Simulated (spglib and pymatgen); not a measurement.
## LaTeCl structure problem

LaTeCl: orthorhombic, a = 8.0004 Å, b = 4.5379 Å, c = 9.4671 Å, α = 90.00°, β = 90.00°, γ = 90.00°.

Task: Give the spacings of the planes (3 2 -1) and (-2 3 2) and the angle between them.

Result: d(3 2 -1) = 1.700 Å, d(-2 3 2) = 1.356 Å, angle between normals 66.2°; both lie in the zone [7 -4 13].

Task: Give the spacings of the planes (2 -1 0) and (1 -2 3) and the angle between them.

Result: d(2 -1 0) = 3.001 Å, d(1 -2 3) = 1.795 Å, angle between normals 46.2°; both lie in the zone [-1 -2 -1].

Task: Give the spacings of the planes (1 3 -2) and (0 -2 3) and the angle between them.

Result: d(1 3 -2) = 1.418 Å, d(0 -2 3) = 1.842 Å, angle between normals 159.4°; both lie in the zone [5 -3 -2].

Structure: Materials Project mp-1103189, relaxed with DFT. Analysis: spglib and pymatgen, 0.01 Å.
